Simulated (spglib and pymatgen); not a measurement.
## GdAgSe2 in I4₁md

Space group I4₁md (No. 109); a = b = 5.7166 Å, c = 12.3090 Å, α = β = γ = 90.00°

```
atom  site  symmetry       x       y       z
----  ----  --------  ------  ------  ------
Gd      4a      2mm.  0.0000  0.0000  0.9967
Ag      4a      2mm.  0.0000  0.0000  0.4669
Se      4a      2mm.  0.0000  0.0000  0.7629
Se      4a      2mm.  0.0000  0.0000  0.2336
```

Do the factor-group analysis of the Γ-point phonons.

Point group 4mm, 8 atoms in the primitive cell, 24 modes. Γ = 4A1 + 4B1 + 8E. Acoustic: A1 + E. IR active: 3A1 + 7E. Raman active: 3A1 + 4B1 + 7E. Silent: none. (Labels as in phonopy's character tables, standard setting.)

Which tensor components does the point group allow?


- Point group = 4mm
- Centre of inversion = no
- Chiral (Sohncke) group = no
- Spontaneous polarisation = allowed, components z
- Dielectric tensor = 2 independent; non-zero ε11, ε22, ε33
- Piezoelectric tensor = 3 independent; non-zero d15, d24, d31, d32, d33
- Elastic tensor = 6 independent; non-zero C11, C12, C13, C22, C23, C33, C44, C55, C66

(Cartesian frame: a along x, b in the xy plane; Voigt indices.)

The structure is the DFT-relaxed one (GGA, GGA+U or r2SCAN) of Materials Project entry mp-582282. By spglib and pymatgen, symprec 0.01 Å.
